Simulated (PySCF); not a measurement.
Gas-phase reaction: 2 (CH3)2Si + 3 Si(CH3)4 ⇌ 5 (CH3)2SiH2 + 2 C3H4 (cyclic)

Computed with PySCF and rigid-rotor harmonic-oscillator thermochemistry at 1 bar. † marks an energy on the PBE0/def2-TZVP geometry and frequencies; other levels use their own. 6-31G* has spherical d functions here. All species are closed-shell singlets. B3LYP is the form with VWN-RPA correlation. (CH3)2Si: computed as isolated molecules; such fragments, hydroxides, amides, oligomers or adducts are transient or little studied in the gas.

ωB97M-V/def2-TZVP† gives ΔH°(298 K) = 490 kJ.

Task: What do B3LYP/def2-TZVP†, ωB97X-V/def2-TZVP†, B3LYP/6-31G* give?

Result: B3LYP/def2-TZVP†: 420 kJ; ωB97X-V/def2-TZVP†: 456 kJ; B3LYP/6-31G*: 430 kJ. For scale, ΔH°(298 K) is 490 kJ at this level, 456 kJ at ωB97X-V/def2-TZVP†, and runs from 119 to 517 kJ over the 18 levels computed.
